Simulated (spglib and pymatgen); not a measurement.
Space group P6₃/mmc (No. 194); a = b = 5.515 Å, c = 4.409 Å, α = β = 90.00°, γ = 120.00°

```
atom  site  symmetry       x       y       z
----  ----  --------  ------  ------  ------
Ir      6h       mm2  0.3324  0.1662  0.2500
W       2c      -6m2  0.3333  0.6667  0.2500
```

Task: Describe the stacking of atomic layers parallel to (100) and the surface mesh of an ideal cut.

Result: Surface mesh 4.409 Å × 5.515 Å, angle 90.0°, area 24.32 Å². The stacking repeats (up to a lateral shift) every 4.776 Å. Layers (atoms within 0.1 Å grouped), per mesh:

```json
[
 {"layer": "1", "height (Å)": "0.00", "atoms": "W Ir", "gap to next (Å)": "0.80"},
 {"layer": "2", "height (Å)": "0.80", "atoms": "Ir2", "gap to next (Å)": "1.59"},
 {"layer": "3", "height (Å)": "2.39", "atoms": "Ir2", "gap to next (Å)": "0.80"},
 {"layer": "4", "height (Å)": "3.18", "atoms": "Ir W", "gap to next (Å)": "1.60"}
]
```

Structure: Materials Project mp-30745, relaxed with DFT. Worked out with spglib and pymatgen to 0.01 Å.
